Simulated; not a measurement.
Space group P6₃/mmc (No. 194); a = 4.441 Å, b = 4.441 Å, c = 5.315 Å, α = 90.00°, β = 90.00°, γ = 120.00°

```csv
atom,site,symmetry,x,y,z
Si,2c,-6m2,0.3333,0.6667,0.2500
Ti,2a,-3m.,0.0000,0.0000,0.0000
Ti,2d,-6m2,0.6667,0.3333,0.2500
```

Task: Expand the sites to the full conventional cell.

Result: 6 atoms, in fractional coordinates:

```json
[
 {"atom": "Si", "x": "0.3333", "y": "0.6667", "z": "0.2500"},
 {"atom": "Si", "x": "0.6667", "y": "0.3333", "z": "0.7500"},
 {"atom": "Ti", "x": "0.0000", "y": "0.0000", "z": "0.0000"},
 {"atom": "Ti", "x": "0.0000", "y": "0.0000", "z": "0.5000"},
 {"atom": "Ti", "x": "0.3333", "y": "0.6667", "z": "0.7500"},
 {"atom": "Ti", "x": "0.6667", "y": "0.3333", "z": "0.2500"}
]
```

Relaxed structure: PBE, not spin-polarised, no dispersion term. This is a model phase: the elements were set into a structure type, and it need not exist. (spglib and pymatgen; tolerance 0.01 Å.)
